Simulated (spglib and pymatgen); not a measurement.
Simulated powder pattern, Co Kα, λ = 1.79026 Å (kinematic, ideal powder, no thermal factors, no anomalous dispersion; the 14 strongest lines at most, above 1 %, up to 2θ = 90°):

| 2θ (°) | I/Imax (%) |
|---|---|
| 20.21 | 91 |
| 28.74 | 100 |
| 35.39 | 44 |
| 41.09 | 23 |
| 46.21 | 71 |
| 50.92 | 59 |
| 59.52 | 13 |
| 63.53 | 24 |
| 67.41 | 25 |
| 71.18 | 16 |
| 74.87 | 7.1 |
| 78.50 | 17 |
| 82.08 | 29 |
| 89.16 | 3.8 |

To which candidate does the pattern belong?
(A) YbS, Fm-3m (No. 225), a = b = c = 5.6638 Å, α = β = γ = 90.00°
(B) YbBe13, Fm-3c (No. 226), a = b = c = 10.2019 Å, α = β = γ = 90.00°
(C) BeH2, Ibam (No. 72), a = 4.1016 Å, b = 8.9605 Å, c = 7.6358 Å, α = β = γ = 90.00°
(D) YbAg, Pm-3m (No. 221), a = b = c = 3.6438 Å, α = β = γ = 90.00°

B, YbBe13, Fm-3c (No. 226), a = b = c = 10.2019 Å, α = β = γ = 90.00°

Other candidates: BeH2, DFT-relaxed, Materials Project mp-768203; YbAg, DFT-relaxed, Materials Project mp-2266; YbS, DFT-relaxed, Materials Project mp-1820.

The structure is the DFT-relaxed one (GGA, GGA+U or r2SCAN) of Materials Project entry mp-865889. By spglib and pymatgen, symprec 0.01 Å.
